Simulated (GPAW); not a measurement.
Worked example: self-consistent single point of Ge (Fd-3m, 2 atoms in the cell) in GPAW.

Level of theory: PBEsol, GPAW PAW datasets PBEsol (made by gpaw-setup) (plane waves; GPAW).

```
Ge
1.0
    0.00000     2.85107     2.85107
    2.85107     0.00000     2.85107
    2.85107     2.85107     0.00000
Ge
2
Direct
  0.00000   0.00000   0.00000
  0.25000   0.25000   0.25000
```

Reference input (self-consistent single point, DFT PBE, plane waves, GPAW PAW datasets PBE (gpaw-data 1.0.1)): mode = pw; ecut = 550 eV; xc = PBE; kpts = 5 5 5; mesh shift (steps) = 0 0 0; occupations.name = fermi-dirac; occupations.width = 0.01 eV; nbands = -4; convergence.bands = -2; symmetry.symmorphic = false; symmetry.tolerance = 0.0005; maxiter = 150. This run's input differs from it in these lines:

```diff
@@ -13,7 +13,6 @@
 calc = GPAW(mode={'name': 'pw', 'ecut': 550},
-            xc='PBE',
+            xc='PBEsol',
             kpts=(5, 5, 5),
             occupations={'name': 'fermi-dirac', 'width': 0.01},
-            nbands=-4,
-            convergence={'bands': -2},
+            nbands=-6,
             symmetry={'symmorphic': False, 'tolerance': 0.0005},
```

Its files differ too (potentials: GPAW PAW datasets PBEsol (made by gpaw-setup)).

The program printed (abridged):

```
     iter     time        total  log10-change:
                         energy   eigst   dens
iter:   1 --:--:--    -9.814848
iter:   2 --:--:--    -9.809065   -2.59  -0.89
iter:   3 --:--:--    -9.768591   -2.02  -0.90
iter:   4 --:--:--    -9.750020   -3.51  -1.32
iter:   5 --:--:--    -9.759870   -3.79  -1.77
iter:   6 --:--:--    -9.746171   -3.24  -1.50
iter:   7 --:--:--    -9.746257   -4.54  -3.09
iter:   8 --:--:--    -9.746216c  -6.12  -2.65
iter:   9 --:--:--    -9.746188c  -6.12  -2.83
iter:  10 --:--:--    -9.746187c  -7.49c -3.42
iter:  11 --:--:--    -9.746187c  -7.38  -3.53
iter:  12 --:--:--    -9.746186c  -8.23c -4.33c
Converged after 12 iterations.

Dipole moment: (-3.185818, -3.185818, -3.185818) |e|*Ang

Energy contributions relative to reference atoms: (reference = -114111.519876)

Kinetic:        +22.338528
Potential:      -20.101483
External:        +0.000000
XC:             -11.981157
Entropy (-ST):   -0.000306
Local:           -0.001921
SIC:             +0.000000
--------------------------
Free energy:     -9.746339
Extrapolated:    -9.746186

Showing only first 2 kpts
 Kpt  Band  Eigenvalues  Occupancy
  0     2      5.61942    1.33333
  0     3      5.61942    1.33333
  0     4      5.61942    1.33333
  0     5      8.13605    0.00000

  1     2      4.04428    2.00000
  1     3      4.04428    2.00000
  1     4      6.89270    0.00000
  1     5      8.40237    0.00000

Fermi level: 5.62635

No gap
No difference between direct/indirect transitions
Energy (eV): -9.746186

Forces in eV/Ang:
  0 Ge    0.00000   -0.00000   -0.00000
  1 Ge   -0.00000   -0.00000   -0.00000

Stress tensor:
     0.002240     0.000000    -0.000000
     0.000000     0.002240     0.000000
    -0.000000     0.000000     0.002240
Stress (GPa, Voigt): [ 0.3589  0.3589  0.3589  0.     -0.      0.    ]
```

The run converged in 12 iterations. GPAW prints stress with tension positive. Against the reference run the pressure goes from 2.50 to -0.36 GPa.

The starting cell has typed, rounded lattice constants, without a prior relaxation at this level. Its lattice was rescaled by a random factor within 2.5 % of one.
